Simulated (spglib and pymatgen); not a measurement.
**Au(OF₃)₂: one structure**

An unreduced description of a crystal follows.

```
CELL_PARAMETERS angstrom
      5.22114     5.70358    -5.53228
     -2.32069     5.13714     5.53228
      4.20517     5.42036     0.00000
ATOMIC_POSITIONS crystal
  Au 0.72649 0.18797 0.36440
  F  0.14907 0.81611 0.23091
  F  0.56894 0.10944 0.29952
  F  0.77546 0.96001 0.36140
  F  0.88404 0.26650 0.42928
  F  0.67752 0.41593 0.36740
  F  0.30391 0.55983 0.49789
  O  0.14813 0.06979 0.51069
  O  0.30485 0.30615 0.21811
```

Question: Determine the space group and list the independent atoms.

Answer: Triclinic, point group -1, Pearson symbol aP9; the primitive cell holds 9 atoms. Sites, in one of the equivalent choices of origin:

Space group P-1 (No. 2); a = 5.510 Å, b = 5.575 Å, c = 5.632 Å, α = 90.38°, β = 100.39°, γ = 103.53°

```tsv
atom	site	symmetry	x	y	z
Au	1a	-1	0.0000	0.0000	0.0000
O	2i	1	0.5679	0.4497	0.4602
F	2i	1	0.2891	0.9172	0.2056
F	2i	1	0.9540	0.1820	0.2769
F	2i	1	0.2224	0.3010	0.9210
```

The structure is the DFT-relaxed one (GGA, GGA+U or r2SCAN) of Materials Project entry mp-3530. Analysis: spglib and pymatgen, 0.01 Å.
